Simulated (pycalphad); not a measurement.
**Phase fractions of Zn-2.39Al (wt.%)**

All values are pycalphad results on the COST 507 light-alloy database (1999) (1 atm), not direct measurements. The data set is of 1999 and partly superseded. Amounts are mole fractions of atoms. Diffusion is slow at the low end, where real alloys seldom reach equilibrium.

```
T (°C)  LIQUID  HCP_ZN  FCC_A1
------  ------  ------  ------
417      1.000       -       -
397      0.811   0.189       -
377          -   0.914   0.086
357          -   0.907   0.093
337          -   0.902   0.098
317          -       ?       ?
297          -   0.898   0.102
277          -   0.953   0.047
257          -   0.951   0.049
237          -   0.949   0.051
217          -   0.948   0.052
197          -       ?       ?
177          -   0.946   0.054
157          -   0.945   0.055
137          -   0.945   0.055
117          -   0.944   0.056
97           -   0.944   0.056
77           -   0.944   0.056
57           -   0.944   0.056
37           -   0.944   0.056
```

Fill in the missing entries.


- 317, HCP_ZN: 0.899
- 317, FCC_A1: 0.101
- 197, HCP_ZN: 0.947
- 197, FCC_A1: 0.053

FCC_A1 is fcc; HCP_ZN is hcp (Zn).
